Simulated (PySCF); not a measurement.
Gas-phase reaction: 2 ZrCl3OH + H2 + 2 O = 2 ZrCl2(OH)2 + 2 Cl

Computed with PySCF and rigid-rotor harmonic-oscillator thermochemistry at 1 bar. † marks an energy on the PBE0/def2-TZVP geometry and frequencies; other levels use their own. MP2 and CCSD(T) freeze the core. Open shells (unrestricted): O (multiplicity 3), Cl (multiplicity 2); the rest are closed-shell singlets. Spin-orbit splitting is ignored; it lowers the true energy and changes the entropy of O, Cl. B3LYP is the form with VWN-RPA correlation. Zr: scalar-relativistic def2 core potential, no spin-orbit coupling. ZrCl3OH, ZrCl2(OH)2: computed as isolated molecules; such fragments, hydroxides, amides, oligomers or adducts are transient or little studied in the gas. MP2 isn't extrapolated to the basis-set limit. CCSD(T) isn't extrapolated to the basis-set limit.

```csv
level,"ΔH°(298 K), kJ"
B3LYP/def2-TZVP†,-501
CCSD(T)/def2-TZVPP†,?
MP2/def2-SVP†,?
PBE/def2-SVP,-544
PBE0/def2-QZVP†,-495
PBE0/def2-SVP†,?
ωB97M-V/def2-TZVP†,-499
```

Question: Fill in the missing entries.

Answer: 
- CCSD(T)/def2-TZVPP†, ΔH°(298 K), kJ: -487
- MP2/def2-SVP†, ΔH°(298 K), kJ: -515
- PBE0/def2-SVP†, ΔH°(298 K), kJ: -496
